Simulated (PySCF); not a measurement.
Gas-phase reaction: 2 AlCH₃ + 2 C₄H₁₀ (isobutane) = 2 Al(CH₃)₃ + C₄H₈ (isobutene)

Method: PySCF energies plus ideal-gas RRHO corrections (1 bar). † marks an energy on the PBE0/def2-TZVP geometry and frequencies. CCSD(T) freezes the core. All species are closed-shell singlets. AlCH₃: computed as isolated molecules; such fragments, hydroxides, amides, oligomers or adducts are transient or little studied in the gas. CCSD(T) isn't extrapolated to the basis-set limit.

ωB97M-V/def2-TZVP† gives ΔH°(298 K) = -227 kJ.

What do M06-2X/def2-TZVP†, HF/def2-TZVP†, CCSD(T)/def2-SVP† give?

M06-2X/def2-TZVP†: -230 kJ; HF/def2-TZVP†: -202 kJ; CCSD(T)/def2-SVP†: -158 kJ. For scale, ΔH°(298 K) is -227 kJ at this level, -237 kJ at ωB97X-V/def2-TZVP†, and runs from -272 to -158 kJ over the 17 levels computed.
